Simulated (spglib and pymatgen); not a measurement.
## VCdO3: a form to analyse

Space group Pnma (No. 62); a = 5.403 Å, b = 7.603 Å, c = 5.322 Å, α = β = γ = 90.00°

```tsv
atom	site	symmetry	x	y	z
V	4b	-1	0.0000	0.0000	0.5000
Cd	4c	.m.	0.0349	0.2500	0.9911
O	8d	1	0.2111	0.5443	0.2067
O	4c	.m.	0.4790	0.2500	0.0870
```

Question: List the strongest reflections for Co Kα radiation (λ = 1.79026 Å).

Answer: Simulated powder pattern, Co Kα, λ = 1.79026 Å (kinematic, ideal powder, no thermal factors, no anomalous dispersion; the 30 strongest lines at most, above 1 %, up to 2θ = 90°):

```json
[
 {"2θ (°)": "27.24", "I/Imax (%)": "7.6", "hkl": "(020)"},
 {"2θ (°)": "27.31", "I/Imax (%)": "13", "hkl": "(101)"},
 {"2θ (°)": "30.59", "I/Imax (%)": "5.3", "hkl": "(111)"},
 {"2θ (°)": "38.70", "I/Imax (%)": "24", "hkl": "(200)"},
 {"2θ (°)": "38.95", "I/Imax (%)": "100", "hkl": "(121)"},
 {"2θ (°)": "39.31", "I/Imax (%)": "23", "hkl": "(002)"},
 {"2θ (°)": "41.17", "I/Imax (%)": "3.2", "hkl": "(210)"},
 {"2θ (°)": "46.28", "I/Imax (%)": "2.2", "hkl": "(112)"},
 {"2θ (°)": "47.97", "I/Imax (%)": "11", "hkl": "(220)"},
 {"2θ (°)": "48.48", "I/Imax (%)": "11", "hkl": "(022)"},
 {"2θ (°)": "50.28", "I/Imax (%)": "2.4", "hkl": "(131)"},
 {"2θ (°)": "56.19", "I/Imax (%)": "15", "hkl": "(040)"},
 {"2θ (°)": "56.35", "I/Imax (%)": "26", "hkl": "(202)"},
 {"2θ (°)": "57.93", "I/Imax (%)": "2.2", "hkl": "(230)"},
 {"2θ (°)": "58.24", "I/Imax (%)": "3.6", "hkl": "(212)"},
 {"2θ (°)": "63.58", "I/Imax (%)": "3.0", "hkl": "(141)"},
 {"2θ (°)": "63.69", "I/Imax (%)": "2.0", "hkl": "(222)"},
 {"2θ (°)": "64.15", "I/Imax (%)": "1.8", "hkl": "(103)"},
 {"2θ (°)": "65.06", "I/Imax (%)": "6.0", "hkl": "(311)"},
 {"2θ (°)": "70.21", "I/Imax (%)": "14", "hkl": "(321)"},
 {"2θ (°)": "70.31", "I/Imax (%)": "9.8", "hkl": "(240)"},
 {"2θ (°)": "70.72", "I/Imax (%)": "10", "hkl": "(042)"},
 {"2θ (°)": "71.03", "I/Imax (%)": "21", "hkl": "(123)"},
 {"2θ (°)": "72.26", "I/Imax (%)": "1.1", "hkl": "(232)"},
 {"2θ (°)": "78.47", "I/Imax (%)": "3.0", "hkl": "(331)"},
 {"2θ (°)": "83.01", "I/Imax (%)": "2.8", "hkl": "(400)"},
 {"2θ (°)": "83.65", "I/Imax (%)": "14", "hkl": "(242)"},
 {"2θ (°)": "84.56", "I/Imax (%)": "3.4", "hkl": "(004)"},
 {"2θ (°)": "84.60", "I/Imax (%)": "2.0", "hkl": "(410)"}
]
```

Coordinates from mp-22649 of the Materials Project (computed, not measured). Worked out with spglib and pymatgen to 0.01 Å.
